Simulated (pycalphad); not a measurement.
Source of the numbers: pycalphad with the COST 507 light-alloy database (1999); pressure 1 atm. The data set is of 1999 and partly superseded. Amounts are mole fractions of atoms.

Task: Give the equilibrium state of Cu-9.858Y (wt.%) at 627 °C.

Result: 
```
T = 900.00 K, P = 101325 Pa, N = 1 mol of atoms
G = -46877 J/mol, H = 9682 J/mol, S = 62.84 J/(mol K)  (SER reference)
chemical potentials (J/mol): Cu -39953, Y -135453
phase             fraction      x(Cu)       x(Y)
CU6Y                0.5388     0.8654     0.1346
FCC_A1              0.4612     1.0000   9.12e-13
```

Task: Give the equilibrium state of Cu-9.858Y (wt.%) at 927 °C.

Result: 
```
T = 1200.00 K, P = 101325 Pa, N = 1 mol of atoms
G = -67443 J/mol, H = 29363 J/mol, S = 80.67 J/(mol K)  (SER reference)
chemical potentials (J/mol): Cu -59897, Y -163968
phase             fraction      x(Cu)       x(Y)
LIQUID              0.9237     0.9215     0.0785
FCC_A1              0.0763     1.0000   4.83e-12
```

Database names, with the compositions (at.%) that they take in these runs: CU6Y: Cu 85-87 Y 13-15. FCC_A1 is fcc.
